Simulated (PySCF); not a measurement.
Gas-phase reaction: 2 GeH₃ + 2 HBr → 2 GeH₄ + Br₂

Computed with PySCF (xtb for GFN2) and rigid-rotor harmonic-oscillator thermochemistry at 1 bar. † marks an energy on the PBE0/def2-TZVP geometry and frequencies; other levels use their own. MP2 and CCSD(T) freeze the core. Open shells (unrestricted): GeH₃ (multiplicity 2); the rest are closed-shell singlets. GFN2 has no spin-polarisation term. Br, Ge: all electrons, no relativistic terms. GeH₃: computed as isolated molecules; such fragments, hydroxides, amides, oligomers or adducts are transient or little studied in the gas. MP2 isn't extrapolated to the basis-set limit; its ΔH°(298 K) is -138.8 kJ in def2-SVP and -160.7 kJ in def2-TZVPP. CCSD(T) isn't extrapolated to the basis-set limit; its ΔH°(298 K) is -142.7 kJ in def2-SVP and -162.9 kJ in def2-TZVPP. The harmonic model lacks anharmonicity and excited electronic states, which grow with temperature; levels with a mode under 35 cm⁻¹ are left out.

ΔH° and ΔS° at 298 K: CCSD(T)/def2-TZVPP† -163 kJ, -177 J/K; GFN2-xTB -266 kJ, -176 J/K; HF/def2-TZVP† -89 kJ, -177 J/K; MP2/def2-SVP† -139 kJ, -177 J/K.

**Question.** With the heat capacities included, give log10 K (1 bar) at 600, 800, 1200, 1400, 1600 K from CCSD(T)/def2-TZVPP†, GFN2-xTB, HF/def2-TZVP†, MP2/def2-SVP†.

**Answer.** 
| T (K) | CCSD(T)/def2-TZVPP† | GFN2-xTB | HF/def2-TZVP† | MP2/def2-SVP† |
|---|---|---|---|---|
| 600 | 4.8 | 13.9 | -1.6 | 2.7 |
| 800 | 1.3 | 8.1 | -3.5 | -0.3 |
| 1200 | -2.3 | 2.2 | -5.5 | -3.3 |
| 1400 | -3.3 | 0.6 | -6.0 | -4.2 |
| 1600 | -4.0 | -0.7 | -6.4 | -4.8 |
